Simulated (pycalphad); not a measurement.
## Effect of Ti content in Ta-Ti

All values are pycalphad results on the COST 507 light-alloy database (1999) (1 atm), not direct measurements. These are 1990s assessments: newer ones move some temperatures and phases. Phase fractions are per mole of atoms. Diffusion is slow at the low end, where real alloys seldom reach equilibrium.

| alloy | liquidus (°C) | first solid | solidus (°C) | phases at 577 °C |
|---|---|---|---|---|
| Ta-0.03972Ti (wt.%) | 3014 | BCC_A2 | 3011 | BCC_A2 1.00 |
| Ta-0.07954Ti (wt.%) | 3012 | BCC_A2 | 3005 | BCC_A2 1.00 |
| Ta-0.1594Ti (wt.%) | 3008 | BCC_A2 | 2993 | BCC_A2 1.00 |
| Ta-0.2397Ti (wt.%) | 3003 | BCC_A2 | 2981 | BCC_A2 1.00 |
| Ta-0.4826Ti (wt.%) | 2989 | BCC_A2 | 2947 | BCC_A2 1.00 |
| Ta-0.6463Ti (wt.%) | ? | BCC_A2 | ? | BCC_A2 1.00 |

**Question.** Some entries are withheld; supply them.

**Answer.** 
- Ta-0.6463Ti (wt.%), liquidus (°C): 2980
- Ta-0.6463Ti (wt.%), solidus (°C): 2925

BCC_A2 is bcc.
